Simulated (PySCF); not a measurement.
Gas-phase reaction: 4 CH3CN ⇌ CH3NH2 + 3 HCN + 2 C2H2 (acetylene)

Method: PySCF energies (xtb for GFN2) plus ideal-gas RRHO corrections (1 bar). † marks an energy on the PBE0/def2-TZVP geometry and frequencies; other levels use their own. MP2 freezes the core. 6-31G* has spherical d functions here. All species are closed-shell singlets. MP2 isn't extrapolated to the basis-set limit; its ΔH°(298 K) is 580.0 kJ in def2-SVP and 548.3 kJ in def2-TZVPP. The harmonic model lacks anharmonicity and excited electronic states, which grow with temperature; levels with a mode under 35 cm⁻¹ are left out. Internal rotation in CH3NH2 is treated as a harmonic vibration of one conformer, which makes the entropy rough.

ΔH° and ΔS° at 298 K: GFN2-xTB 610 kJ, 277 J/K; HF/6-31G* 603 kJ, 273 J/K; HF/def2-TZVP† 541 kJ, 275 J/K; M06-2X/def2-TZVP† 556 kJ, 275 J/K; MP2/def2-SVP† 580 kJ, 275 J/K.

**Question.** With the heat capacities included, give log10 K (1 bar) at 500, 1000, 1200, 1400, 1800 K from GFN2-xTB, HF/6-31G*, HF/def2-TZVP†, M06-2X/def2-TZVP†, MP2/def2-SVP†.

**Answer.** 
```csv
T (K),GFN2-xTB,HF/6-31G*,HF/def2-TZVP†,M06-2X/def2-TZVP†,MP2/def2-SVP†
500,-49.0,-48.6,-41.9,-43.5,-46.0
1000,-16.7,-16.7,-13.2,-14.0,-15.2
1200,-11.3,-11.3,-8.4,-9.1,-10.1
1400,-7.5,-7.5,-5.0,-5.5,-6.4
1800,-2.4,-2.4,-0.4,-0.9,-1.6
```
